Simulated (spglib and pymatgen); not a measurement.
Total pair distribution g(r) of the ideal crystal, all pairs weighted alike, broadened by a Gaussian of σ = 0.08 Å:

(r (Å), g(r)): (2.1, 0.00); (2.2, 0.02); (2.3, 0.37); (2.4, 1.60); (2.5, 2.06); (2.6, 2.03); (2.7, 1.00); (2.8, 0.13); (2.9, 0.20); (3.0, 0.67); (3.1, 1.11); (3.2, 3.42); (3.3, 4.39); (3.4, 2.20); (3.5, 0.64); (3.6, 0.06); (3.7, 0.00); (3.8, 0.00); (3.9, 0.00); (4.0, 0.05); (4.1, 0.58); (4.2, 2.38); (4.3, 2.87); (4.4, 1.13); (4.5, 0.66); (4.6, 0.30); (4.7, 0.07); (4.8, 0.38); (4.9, 1.50); (5.0, 1.91); (5.1, 0.85); (5.2, 0.35); (5.3, 1.00); (5.4, 1.65); (5.5, 1.10); (5.6, 0.27); (5.7, 0.02); (5.8, 0.09); (5.9, 0.84); (6.0, 2.34)

Problem. To which candidate does the pair distribution belong?
(A) Ca3Ga8, Immm (No. 71), a = 4.2679 Å, b = 4.2978 Å, c = 25.5093 Å, α = β = γ = 90.00°
(B) CaGa2, P6₃/mmc (No. 194), a = b = 4.4433 Å, c = 7.3877 Å, α = β = 90.00°, γ = 120.00°
(C) CaGa2, P6/mmm (No. 191), a = b = 4.2389 Å, c = 4.4164 Å, α = β = 90.00°, γ = 120.00°
(D) CaGa4, I4/mmm (No. 139), a = b = 4.3277 Å, c = 10.6272 Å, α = β = γ = 90.00°

Solution. A, Ca3Ga8, Immm (No. 71), a = 4.2679 Å, b = 4.2978 Å, c = 25.5093 Å, α = β = γ = 90.00°

Other candidates: CaGa2, DFT-relaxed, Materials Project mp-11284; CaGa2, DFT-relaxed, Materials Project mp-992; CaGa4, DFT-relaxed, Materials Project mp-1976.

Structure: Materials Project mp-12611, relaxed with DFT. Worked out with spglib and pymatgen to 0.01 Å.
